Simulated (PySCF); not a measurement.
SMILES C[S][Zn][O][SiH3] (PBE0/def2-SVP optimised geometry):

```
11

Zn     0.365     0.207     0.000
S      2.527     0.207     0.000
C      2.878    -1.527    -0.471
H      2.498    -2.245     0.268
H      3.973    -1.618    -0.502
H      2.488    -1.777    -1.467
O     -1.403     0.144    -0.026
Si    -2.778     0.976     0.296
H     -2.877     1.360     1.744
H     -3.973     0.141    -0.038
H     -2.867     2.245    -0.501
```

Calculation: PBE0/def2-TZVP in PySCF.

Question: What are the frontier orbital energies and the dipole moment?

Answer: HOMO-2 -8.31 eV, HOMO-1 -8.29 eV, HOMO -7.01 eV, LUMO -1.17 eV, LUMO+1 -0.69 eV; dipole moment 2.00 D.

On the same geometry PBE/def2-TZVP (PySCF) gives HOMO-2 -6.97 eV, HOMO-1 -6.87 eV, HOMO -5.83 eV, LUMO -2.05 eV, LUMO+1 -1.49 eV; dipole moment 2.10 D.

Meta-Löwdin charges at PBE0/def2-TZVP: Zn1 1.22, S2 -0.51, C3 -0.39, H4 0.13, H5 0.14, H6 0.13, O7 -1.07, Si8 0.73, H9 -0.13, H10 -0.12, H11 -0.13.
